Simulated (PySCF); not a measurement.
Gas-phase reaction: 2 CHF2 + CH3CHF2 = 2 CH3CF3

Method: PySCF energies (xtb for GFN2) plus ideal-gas RRHO corrections (1 bar). † marks an energy on the PBE0/def2-TZVP geometry and frequencies; other levels use their own. CCSD(T) freezes the core. 6-31G* has spherical d functions here. Open shells (unrestricted): CHF2 (multiplicity 2); the rest are closed-shell singlets. GFN2 has no spin-polarisation term. B3LYP is the form with VWN-RPA correlation. CHF2: computed as isolated molecules; such fragments, hydroxides, amides, oligomers or adducts are transient or little studied in the gas. CCSD(T) isn't extrapolated to the basis-set limit; its ΔH°(298 K) is -526.3 kJ in def2-SVP and -510.1 kJ in def2-TZVPP. The harmonic model lacks anharmonicity and excited electronic states, which grow with temperature; levels with a mode under 35 cm⁻¹ are left out. Internal rotation in CH3CHF2, CH3CF3 is treated as a harmonic vibration of one conformer, which makes the entropy rough.

```
level                ΔE electronic, kJ  ΔH°(298 K), kJ  ΔS°(298 K), J/K  ΔG°(1600 K), kJ
-------------------  -----------------  --------------  ---------------  ---------------
B3LYP/6-31G*                      -522            -510             -221             -172
CCSD(T)/def2-TZVPP†               -521            -510             -221             -173
GFN2-xTB                          -554            -543             -216             -212
HF/def2-TZVP†                     -410            -399             -221              -61
PBE0/def2-QZVP†                   -498            -487             -221             -149
PBE0/def2-TZVP                    -501            -490             -221             -153
ωB97M-V/def2-TZVP†                -531            -520             -221             -183
```
ΔH° is lowest at GFN2-xTB and highest at HF/def2-TZVP†. No reference value is set beside these.
